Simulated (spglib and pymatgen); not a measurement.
Consider the following.

```yaml
crystal:
  lattice:
    - [6.50378, 0.00000, 0.00000]
    - [0.00000, 7.19106, 0.00000]
    - [-0.91695, 0.00000, 6.80405]
  atoms:
    - { symbol: Nd, position: [0.19006, 0.05115, 0.80034] }
    - { symbol: Nd, position: [0.80994, 0.94885, 0.19966] }
    - { symbol: Nd, position: [0.80994, 0.55115, 0.69966] }
    - { symbol: Nd, position: [0.19006, 0.44885, 0.30034] }
    - { symbol: Cu, position: [0.57366, 0.33739, 0.05025] }
    - { symbol: Cu, position: [0.42634, 0.66261, 0.94975] }
    - { symbol: Cu, position: [0.42634, 0.83739, 0.44975] }
    - { symbol: Cu, position: [0.57366, 0.16261, 0.55025] }
    - { symbol: S, position: [0.91296, 0.27424, 0.00167] }
    - { symbol: S, position: [0.08704, 0.72576, 0.99833] }
    - { symbol: S, position: [0.08704, 0.77424, 0.49833] }
    - { symbol: S, position: [0.91296, 0.22576, 0.50167] }
    - { symbol: S, position: [0.58847, 0.88517, 0.77603] }
    - { symbol: S, position: [0.41153, 0.11483, 0.22397] }
    - { symbol: S, position: [0.41153, 0.38517, 0.72397] }
    - { symbol: S, position: [0.58847, 0.61483, 0.27603] }
```

Problem. Determine the space group and list the independent atoms.

Solution. Monoclinic, point group 2/m, Pearson symbol mP16; the primitive cell holds 16 atoms. Sites, in one of the equivalent choices of origin:

Space group P2₁/c (No. 14); a = 6.5038 Å, b = 7.1911 Å, c = 6.8656 Å, α = γ = 90.00°, β = 97.68°

```
atom  site  symmetry       x       y       z
----  ----  --------  ------  ------  ------
Nd      4e         1  0.1901  0.4488  0.3003
Cu      4e         1  0.5737  0.3374  0.0503
S       4e         1  0.9130  0.2742  0.0017
S       4e         1  0.4115  0.1148  0.2240
```

The structure is the DFT-relaxed one (GGA, GGA+U or r2SCAN) of Materials Project entry mp-10495. (spglib and pymatgen; tolerance 0.01 Å.)
